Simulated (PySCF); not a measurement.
Gas-phase reaction: Mo₂O₆ + 6 Cl = 2 MoO₂Cl₂ + 2 ClO

Energies from PySCF (xtb for GFN2), thermal terms from the rigid-rotor harmonic-oscillator model, ideal gas at 1 bar. † marks an energy on the PBE0/def2-TZVP geometry and frequencies; other levels use their own. Open shells (unrestricted): Cl (multiplicity 2), ClO (multiplicity 2); the rest are closed-shell singlets. GFN2 has no spin-polarisation term. Spin-orbit splitting is ignored; it lowers the true energy and changes the entropy of Cl, ClO. B3LYP is the form with VWN-RPA correlation. Mo: scalar-relativistic def2 core potential, no spin-orbit coupling.

```tsv
level	ΔH°(298 K), kJ
B3LYP/def2-TZVP†	?
BLYP/def2-TZVP†	-658
GFN2-xTB	-754
PBE/def2-TZVP†	?
PBE0/def2-QZVP†	-675
PBE0/def2-SVP†	-609
PBE0/def2-TZVP	-679
r2SCAN/def2-TZVP†	-694
LDA/def2-TZVP†	?
ωB97M-V/def2-TZVP†	?
ωB97X-V/def2-TZVP†	-644
```

Fill in the missing entries.


- B3LYP/def2-TZVP†, ΔH°(298 K), kJ: -624
- PBE/def2-TZVP†, ΔH°(298 K), kJ: -750
- LDA/def2-TZVP†, ΔH°(298 K), kJ: -916
- ωB97M-V/def2-TZVP†, ΔH°(298 K), kJ: -657
